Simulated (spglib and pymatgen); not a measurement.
Space group I4/mmm (No. 139); a = b = 8.822 Å, c = 5.208 Å, α = β = γ = 90.00°

| atom | site | symmetry | x | y | z |
|---|---|---|---|---|---|
| Y | 2a | 4/mmm | 0.0000 | 0.0000 | 0.0000 |
| Mn | 8f | ..2/m | 0.2500 | 0.2500 | 0.2500 |
| Al | 8i | m2m. | 0.0000 | 0.3420 | 0.0000 |
| Al | 8j | m2m. | 0.0000 | 0.2261 | 0.5000 |

**Question.** Decompose the zone-centre vibrations into irreducible representations and say which are IR or Raman active.

**Answer.** Point group 4/mmm, 13 atoms in the primitive cell, 39 modes. Γ = 2A1g + 2A2g + 2B1g + 2B2g + 2Eg + A1u + 5A2u + 2B1u + 3B2u + 8Eu. Acoustic: A2u + Eu. IR active: 4A2u + 7Eu. Raman active: 2A1g + 2B1g + 2B2g + 2Eg. Silent: 2A2g + A1u + 2B1u + 3B2u. (Labels as in phonopy's character tables, standard setting.)

The structure is the DFT-relaxed one (GGA, GGA+U or r2SCAN) of Materials Project entry mp-10896. Worked out with spglib and pymatgen to 0.01 Å.
